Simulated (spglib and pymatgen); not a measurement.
Space group P-3m1 (No. 164); a = b = 4.0275 Å, c = 9.7557 Å, α = β = 90.00°, γ = 120.00°

| atom | site | symmetry | x | y | z |
|---|---|---|---|---|---|
| Y | 2d | 3m. | 0.3333 | 0.6667 | 0.1644 |
| Y | 1b | -3m. | 0.0000 | 0.0000 | 0.5000 |
| Ge | 1a | -3m. | 0.0000 | 0.0000 | 0.0000 |
| S | 2d | 3m. | 0.6667 | 0.3333 | 0.3415 |

Task: Do the factor-group analysis of the Γ-point phonons.

Result: Point group -3m, 6 atoms in the primitive cell, 18 modes. Γ = 2A1g + 2Eg + 4A2u + 4Eu. Acoustic: A2u + Eu. IR active: 3A2u + 3Eu. Raman active: 2A1g + 2Eg. Silent: none. (Labels as in phonopy's character tables, standard setting.)

Coordinates from mp-1216054 of the Materials Project (computed, not measured). Worked out with spglib and pymatgen to 0.01 Å.
